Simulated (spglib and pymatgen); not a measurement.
**Sc7BCl12 structure problem**

```yaml
crystal:
  lattice:
    - [6.55991, 3.78736, 2.97933]
    - [-6.55991, 3.78736, 2.97933]
    - [0.00000, -7.57473, 2.97933]
  atoms:
    - { symbol: Sc, position: [0.50000, 0.50000, 0.50000] }
    - { symbol: Sc, position: [0.31109, 0.10358, 0.02909] }
    - { symbol: Sc, position: [0.68891, 0.89642, 0.97091] }
    - { symbol: Sc, position: [0.02909, 0.31109, 0.10358] }
    - { symbol: Sc, position: [0.97091, 0.68891, 0.89642] }
    - { symbol: Sc, position: [0.10358, 0.02909, 0.31109] }
    - { symbol: Sc, position: [0.89642, 0.97091, 0.68891] }
    - { symbol: B, position: [0.00000, 0.00000, 0.00000] }
    - { symbol: Cl, position: [0.31558, 0.77640, 0.92450] }
    - { symbol: Cl, position: [0.68442, 0.22360, 0.07550] }
    - { symbol: Cl, position: [0.92450, 0.31558, 0.77640] }
    - { symbol: Cl, position: [0.07550, 0.68442, 0.22360] }
    - { symbol: Cl, position: [0.77640, 0.92450, 0.31558] }
    - { symbol: Cl, position: [0.22360, 0.07550, 0.68442] }
    - { symbol: Cl, position: [0.46284, 0.15712, 0.38441] }
    - { symbol: Cl, position: [0.53716, 0.84288, 0.61559] }
    - { symbol: Cl, position: [0.38441, 0.46284, 0.15712] }
    - { symbol: Cl, position: [0.61559, 0.53716, 0.84288] }
    - { symbol: Cl, position: [0.15712, 0.38441, 0.46284] }
    - { symbol: Cl, position: [0.84288, 0.61559, 0.53716] }
```

Problem. Find the space group, the conventional cell and the occupied Wyckoff positions.

Solution. Trigonal, point group -3, Pearson symbol hR20; the primitive cell holds 20 atoms. Sites, in one of the equivalent choices of origin:

Space group R-3, hexagonal axes (No. 148); a = b = 13.120 Å, c = 8.938 Å, α = β = 90.00°, γ = 120.00°

| atom | site | symmetry | x | y | z |
|---|---|---|---|---|---|
| Sc | 3b | -3. | 0.0000 | 0.0000 | 0.5000 |
| Sc | 18f | 1 | 0.1632 | 0.1188 | 0.1479 |
| B | 3a | -3. | 0.0000 | 0.0000 | 0.0000 |
| Cl | 18f | 1 | 0.3101 | 0.0810 | 0.0055 |
| Cl | 18f | 1 | 0.0496 | 0.1777 | 0.3348 |

Coordinates from mp-505489 of the Materials Project (computed, not measured). By spglib and pymatgen, symprec 0.01 Å.
